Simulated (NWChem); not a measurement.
Isomers of C$_{2}$H$_{7}$FSi, each optimised at PBE0/def2-SVP with NWChem, gas phase unless a solvent is named. Flexible species stand in one conformer each, which need not be the lowest.  Relative energies count from the lowest isomer at each level and are electronic, without zero-point energy, on those geometries.

A: [SiH3][C@@H](C)F
B: C[SiH](C)F
C: CC[SiH2]F
D: C[SiH2]CF

Task: Which isomer is lowest, and do the levels agree? Levels: PBE0/def2-SVP; PBE/def2-TZVP; B3LYP/def2-TZVP; TPSSh/def2-TZVP; r2SCAN/def2-TZVP; Hartree-Fock/def2-TZVP.

Result: All put B lowest.
| quantity | A | B | C | D |
|---|---|---|---|---|
| relative energy, PBE0/def2-SVP (kcal/mol) | 61.3 | 0.0 | 13.7 | 55.6 |
| relative energy, PBE/def2-TZVP (kcal/mol) | 65.6 | 0.0 | 14.9 | 58.3 |
| relative energy, B3LYP/def2-TZVP (kcal/mol) | 67.5 | 0.0 | 14.7 | 60.2 |
| relative energy, TPSSh/def2-TZVP (kcal/mol) | 64.1 | 0.0 | 13.7 | 57.4 |
| relative energy, r2SCAN/def2-TZVP (kcal/mol) | 69.3 | 0.0 | 16.2 | 61.9 |
| relative energy, Hartree-Fock/def2-TZVP (kcal/mol) | 68.1 | 0.0 | 13.6 | 61.4 |
